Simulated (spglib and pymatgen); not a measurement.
Simulated powder pattern, Cu Kα1, λ = 1.54056 Å (kinematic, ideal powder, no thermal factors, no anomalous dispersion; the 14 strongest lines at most, above 1 %, up to 2θ = 90°):

```csv
2θ (°),I/Imax (%)
13.05,51
14.25,30
25.19,53
26.90,100
27.25,77
30.01,78
31.67,29
37.95,47
41.41,85
42.54,38
43.70,37
45.88,87
46.36,73
65.60,32
```

Task: Which structure gives this pattern?
A. CsGaH4, Pnma (No. 62), a = 10.1964 Å, b = 6.1049 Å, c = 8.1117 Å, α = β = γ = 90.00°
B. Cs3GaSe3, P2₁/c (No. 14), a = 8.6218 Å, b = 13.8644 Å, c = 11.2825 Å, α = γ = 90.00°, β = 126.52°
C. CsGa9Au5, P6₃/mmc (No. 194), a = b = 7.8284 Å, c = 12.4185 Å, α = β = 90.00°, γ = 120.00°
D. Sr2(GaAu2)3, R-3c, hexagonal axes (No. 167), a = b = 8.5631 Å, c = 22.3592 Å, α = β = 90.00°, γ = 120.00°

Result: C, CsGa9Au5, P6₃/mmc (No. 194), a = b = 7.8284 Å, c = 12.4185 Å, α = β = 90.00°, γ = 120.00°

Other candidates: Cs3GaSe3, DFT-relaxed, Materials Project mp-542448; CsGaH4, DFT-relaxed, Materials Project mp-1191351; Sr2(GaAu2)3, DFT-relaxed, Materials Project mp-1191197.

Structure: Materials Project mp-1192476, relaxed with DFT. (spglib and pymatgen; tolerance 0.01 Å.)
